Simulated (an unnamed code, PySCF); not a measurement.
Bond stretch in SMILES CO. The C1–H6 bond (C1 also carries H, H, O; H6 carries nothing else) is varied alone, starting from the PBE0/def2-TZVP optimised geometry.

Levels of theory: UKS-BHandHLYP = unrestricted BHandHLYP/cc-pVDZ in PySCF; MRCISD+Q = FIC MRCISD+Q on CASSCF(2,2)/cc-pVDZ, frozen core in the unnamed code.

Energies relative to the lowest point of each curve near equilibrium, in kJ/mol:

```
R / Å  UKS-BHandHLYP
-----  -------------
0.87           132.4
0.93            61.8
0.98            26.6
1.06             1.8
1.09             0.0
1.19            13.6
1.26            35.3
1.37            80.5
1.80           283.9
2.20           402.9
2.65           445.3
3.29           460.2
```

Question: What does MRCISD+Q give at the same points?

Answer: 0.87: 143.7; 0.93: 69.5; 0.98: 31.5; 1.06: 3.1; 1.09: 0.0; 1.19: 9.9; 1.26: 29.3; 1.37: 70.8; 1.80: 251.8; 2.20: 367.1; 2.65: 428.7; 3.29: 453.6 (kJ/mol).

The unrestricted determinant behind UKS-BHandHLYP is spin-contaminated at 1.98 to 3.80 Å (<S²> up to 1.0, against 0.00 for a pure singlet).
